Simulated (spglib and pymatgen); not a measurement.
Space group P3m1 (No. 156); a = b = 4.613 Å, c = 11.180 Å, α = β = 90.00°, γ = 120.00°

| atom | site | symmetry | x | y | z |
|---|---|---|---|---|---|
| Mn | 1b | 3m. | 0.3333 | 0.6667 | 0.6628 |
| Hg | 1a | 3m. | 0.0000 | 0.0000 | 0.9967 |
| Hg | 1c | 3m. | 0.6667 | 0.3333 | 0.3383 |
| Te | 1a | 3m. | 0.0000 | 0.0000 | 0.2506 |
| Te | 1c | 3m. | 0.6667 | 0.3333 | 0.5940 |
| Te | 1b | 3m. | 0.3333 | 0.6667 | 0.9075 |

The cell is strained by +3 % along [111]; perpendicular directions and fractional coordinates are kept.

Give the symmetry of the changed crystal and its independent sites.

Triclinic, point group 1 (order 1, from 6), Pearson symbol aP6. Geometry alone; nothing is said of energy. Sites in one of the equivalent settings:

Space group P1 (No. 1); a = 4.6180 Å, b = 4.6180 Å, c = 11.4673 Å, α = 90.60°, β = 90.60°, γ = 119.78°

```
atom  site  symmetry       x       y       z
----  ----  --------  ------  ------  ------
Mn      1a         1  0.6667  0.3333  0.3372
Hg      1a         1  0.0000  0.0000  0.0033
Hg      1a         1  0.3333  0.6667  0.6617
Te      1a         1  0.0000  0.0000  0.7494
Te      1a         1  0.3333  0.6667  0.4060
Te      1a         1  0.6667  0.3333  0.0925
```

The structure is the DFT-relaxed one (GGA, GGA+U or r2SCAN) of Materials Project entry mp-1221591. By spglib and pymatgen, symprec 0.01 Å.
